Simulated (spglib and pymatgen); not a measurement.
```cif
data_C12O36Rb8Sr8
_chemical_formula_sum 'Rb8 Sr8 C12 O36'
_space_group_name_H-M_alt 'I213'
_space_group_IT_number 199
_space_group_name_Hall 'I 2b 2c 3'
_cell_length_a 9.94456
_cell_length_b 9.94456
_cell_length_c 9.94456
_cell_angle_alpha 90.000
_cell_angle_beta 90.000
_cell_angle_gamma 90.000
loop_
_atom_site_label
_atom_site_type_symbol
_atom_site_symmetry_multiplicity
_atom_site_Wyckoff_symbol
_atom_site_fract_x
_atom_site_fract_y
_atom_site_fract_z
_atom_site_occupancy
Rb1 Rb 8 a 0.43478 0.43478 0.43478 1
Sr1 Sr 8 a 0.21189 0.21189 0.21189 1
C1 C 12 b 0.08351 0.50000 0.25000 1
O1 O 12 b 0.21583 0.50000 0.25000 1
O2 O 24 c 0.02043 0.39013 0.28062 1
```

### Question
Which tensor components does the point group allow?

### Answer
| Quantity | Value |
|---|---|
| Point group | 23 |
| Centre of inversion | no |
| Chiral (Sohncke) group | yes |
| Spontaneous polarisation | forbidden |
| Dielectric tensor | 1 independent; non-zero ε11, ε22, ε33 |
| Piezoelectric tensor | 1 independent; non-zero d14, d25, d36 |
| Elastic tensor | 3 independent; non-zero C11, C12, C13, C22, C23, C33, C44, C55, C66 |

(Cartesian frame: a along x, b in the xy plane; Voigt indices.)

Structure: Materials Project mp-984332, relaxed with DFT. Analysis: spglib and pymatgen, 0.01 Å.
